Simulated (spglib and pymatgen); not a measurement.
**SrLaMgRuO₆: one structure**

SrLaMgRuO6: monoclinic, a = 5.6407 Å, b = 5.6509 Å, c = 9.7236 Å, α = 90.00°, β = 125.17°, γ = 90.00°.

Question: Give the spacings of the planes (011) and (3 -1 2) and the angle between them.

Answer: d(011) = 4.606 Å, d(3 -1 2) = 1.190 Å, angle between normals 74.9°; both lie in the zone [1 1 -1].

Question: Compute d for (122) and (-2 0 3) and their interplanar angle.

Answer: d(122) = 1.830 Å, d(-2 0 3) = 2.654 Å, angle between normals 94.1°; both lie in the zone [6 -7 4].

Question: Compute d for (010) and (122) and their interplanar angle.

Answer: d(010) = 5.651 Å, d(122) = 1.830 Å, angle between normals 49.6°; both lie in the zone [2 0 -1].

The structure is the DFT-relaxed one (GGA, GGA+U or r2SCAN) of Materials Project entry mp-1218208. By spglib and pymatgen, symprec 0.01 Å.
